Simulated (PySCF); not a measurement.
Gas-phase reaction: SiCl3NH2 + 3 NH3 ⇌ 2 N2H2 + 3 HCl + SiH4

Computed with PySCF and rigid-rotor harmonic-oscillator thermochemistry at 1 bar. † marks an energy on the PBE0/def2-TZVP geometry and frequencies; other levels use their own. MP2 and CCSD(T) freeze the core. All species are closed-shell singlets. B3LYP is the form with VWN-RPA correlation. SiCl3NH2: computed as isolated molecules; such fragments, hydroxides, amides, oligomers or adducts are transient or little studied in the gas. MP2 isn't extrapolated to the basis-set limit. CCSD(T) isn't extrapolated to the basis-set limit.

| level | ΔH°(298 K), kJ |
|---|---|
| B3LYP/def2-TZVP† | 827 |
| CCSD(T)/def2-SVP† | … |
| CCSD(T)/def2-TZVPP† | 850 |
| MP2/def2-SVP† | … |
| PBE0/def2-QZVP† | … |
| PBE0/def2-TZVP | … |
| ωB97M-V/def2-TZVP† | 884 |
| ωB97X-V/def2-TZVP† | 868 |

Problem. Complete the blanks.

Solution. 
- CCSD(T)/def2-SVP†, ΔH°(298 K), kJ: 747
- MP2/def2-SVP†, ΔH°(298 K), kJ: 818
- PBE0/def2-QZVP†, ΔH°(298 K), kJ: 897
- PBE0/def2-TZVP, ΔH°(298 K), kJ: 884
